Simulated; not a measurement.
Job for the program: R-r2SCAN/def2-TZVPP on C3H9N (SMILES CCCN).

Input for the program:
```yaml
crystal:
  periodic: [false, false, false]
  atoms:
    - {symbol: C, position_ang: [1.74201458, -0.02644101, -0.02593326]}
    - {symbol: C, position_ang: [0.31942311, 0.19048183, 0.48283007]}
    - {symbol: C, position_ang: [-0.74522054, -0.20950440, -0.54065929]}
    - {symbol: N, position_ang: [-2.13541473, -0.03114909, -0.12656874]}
    - {symbol: H, position_ang: [2.48337976, 0.26546133, 0.71959777]}
    - {symbol: H, position_ang: [1.93032555, 0.55954963, -0.92886593]}
    - {symbol: H, position_ang: [1.91525715, -1.07665411, -0.27325668]}
    - {symbol: H, position_ang: [0.17643599, 1.24311010, 0.75000626]}
    - {symbol: H, position_ang: [0.16135511, -0.38440577, 1.40172605]}
    - {symbol: H, position_ang: [-0.60910124, -1.26095247, -0.81187161]}
    - {symbol: H, position_ang: [-0.59436335, 0.36220830, -1.46153458]}
    - {symbol: H, position_ang: [-2.31516718, 0.93966511, 0.10496752]}
    - {symbol: H, position_ang: [-2.32892420, -0.57136943, 0.70956239]}
basis:
  gaussian:
    orbitals: def2-TZVPP
hamiltonian:
  xc: {name: r2SCAN}
scf: {lower_state_search: off}
```

The log:

```
WARN dft: RAYON_NUM_THREADS=2 ignored (pool sized by the plan → 2); use --threads N
Functional definition: r2SCAN
these checks for a lower state are left out or cut short: stability, starts, cluster_reference, orbital_swaps, neighbouring_geometries, increment
integrals: 0.15 GiB planned
1226 factors; their error is unknown
mean field: 1.26 GiB planned
mean field evaluation 1: about -4732.5317 eV, gradient 8.0e1 eV
mean field evaluation 2: about -4717.6450 eV, gradient 1.1e2 eV
mean field evaluation 4: about -4746.8192 eV, gradient 5.7e0 eV
mean field evaluation 8: about -4746.8977 eV, gradient 2.3e-1 eV
mean field evaluation 16: about -4746.8605 eV, gradient 1.6e-4 eV
mean field -4746.86045801 eV, -174.4439042944 hartree, gradient 7.4e-6 eV, S^2 0.000000; 0 other end points of the search recorded, 0 dependent functions left out
reference -4746.86047002 eV, -174.4439047358 hartree; 17, 17 occupied and 233, 233 virtual orbitals, 1226 factors
Total energy: -4746.86047002 eV, -174.4439047358 hartree
Checks for a lower state left out: stability, starts, cluster_reference, orbital_swaps, neighbouring_geometries, increment
```

Self-consistency was reached.

Cost: roughly 5 core-seconds.
